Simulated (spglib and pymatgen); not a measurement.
Space group Pnma (No. 62); a = 8.765 Å, b = 4.240 Å, c = 10.701 Å, α = 90.00°, β = 90.00°, γ = 90.00°

```csv
atom,site,symmetry,x,y,z
Sn,4c,.m.,0.1152,0.7500,0.1655
Br,4c,.m.,0.1658,0.2500,0.9502
Br,4c,.m.,0.4878,0.2500,0.1865
```

Task: Expand the sites to the full conventional cell.

Result: 12 atoms, in fractional coordinates:

```json
[
 {"atom": "Sn", "x": "0.1152", "y": "0.7500", "z": "0.1655"},
 {"atom": "Sn", "x": "0.3848", "y": "0.2500", "z": "0.6655"},
 {"atom": "Sn", "x": "0.6152", "y": "0.7500", "z": "0.3345"},
 {"atom": "Sn", "x": "0.8848", "y": "0.2500", "z": "0.8345"},
 {"atom": "Br", "x": "0.1658", "y": "0.2500", "z": "0.9502"},
 {"atom": "Br", "x": "0.3342", "y": "0.7500", "z": "0.4502"},
 {"atom": "Br", "x": "0.6658", "y": "0.2500", "z": "0.5498"},
 {"atom": "Br", "x": "0.8342", "y": "0.7500", "z": "0.0498"},
 {"atom": "Br", "x": "0.0122", "y": "0.7500", "z": "0.6865"},
 {"atom": "Br", "x": "0.4878", "y": "0.2500", "z": "0.1865"},
 {"atom": "Br", "x": "0.5122", "y": "0.7500", "z": "0.8135"},
 {"atom": "Br", "x": "0.9878", "y": "0.2500", "z": "0.3135"}
]
```

Structure: Materials Project mp-29862, relaxed with DFT. By spglib and pymatgen, symprec 0.01 Å.
